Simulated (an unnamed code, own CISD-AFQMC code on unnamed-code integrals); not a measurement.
H4OSi2, SMILES `O[Si][SiH3]` (lower singlet; H–O–Si–Si torsion 180°) (charge 0, multiplicity 1). This singlet lies 1.20 eV below the relaxed triplet at the level frozen-core CCSD(T)/cc-pVTZ // PBE0-D3(BJ)/def2-TZVP (unnamed code).

Z-matrix (Å, degrees):
```
Si
H 1 1.4897
H 1 1.4942 2 108.49
H 1 1.4943 2 108.47 3 -115.05
Si 1 2.4229 2 115.44 4 -122.41
O 5 1.6617 1 96.15 2 0.60
H 6 0.9618 5 114.09 1 179.95
```
Charge 0, spin multiplicity 1.

Frozen-core correlation energies in cc-pVDZ at a geometry from PBE0-D3(BJ)/def2-TZVP, on an HF energy of -655.03706 Ha (<S^2> = 0.00, restricted and unstable towards unrestricted orbitals). Wave-function levels are from the unnamed code, the walk from an own CISD-AFQMC code on the unnamed code integrals (time step 0.005/Ha, trial state from CCSD amplitudes, largest double 0.06).

```
level    correlation energy (mHa)
-------  ------------------------
MP2                        -373.2
CCSD                       -417.5
CCSD(T)                    -428.7
```

What correlation energy does phaseless AFQMC give, and where does it lie among these levels?

-431.0 ± 0.4 mHa (one standard error). AFQMC minus each level: MP2 -57.8 mHa, CCSD -13.4 mHa, CCSD(T) -2.3 mHa.
